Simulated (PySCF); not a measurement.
Gas-phase reaction: HPO3 + P2 ⇌ 3 PO + H

Computed with PySCF and rigid-rotor harmonic-oscillator thermochemistry at 1 bar. † marks an energy on the PBE0/def2-TZVP geometry and frequencies; other levels use their own. MP2 freezes the core. 6-31G* has spherical d functions here. Open shells (unrestricted): PO (multiplicity 2), H (multiplicity 2); the rest are closed-shell singlets. Spin-orbit splitting is ignored; it lowers the true energy and changes the entropy of PO. B3LYP is the form with VWN-RPA correlation. HPO3: computed as isolated molecules; such fragments, hydroxides, amides, oligomers or adducts are transient or little studied in the gas. MP2 isn't extrapolated to the basis-set limit.

```tsv
level	ΔH°(298 K), kJ
B3LYP/6-31G*	615
HF/6-31G*	499
MP2/def2-SVP†	643
PBE/def2-SVP	(withheld)
PBE0/def2-QZVP†	674
PBE0/def2-TZVP	(withheld)
r2SCAN/def2-TZVP†	(withheld)
LDA/def2-TZVP†	(withheld)
ωB97X-V/def2-TZVP†	661
```

**Question.** Some entries are withheld; supply them.

**Answer.** 
- PBE/def2-SVP, ΔH°(298 K), kJ: 652
- PBE0/def2-TZVP, ΔH°(298 K), kJ: 676
- r2SCAN/def2-TZVP†, ΔH°(298 K), kJ: 686
- LDA/def2-TZVP†, ΔH°(298 K), kJ: 776
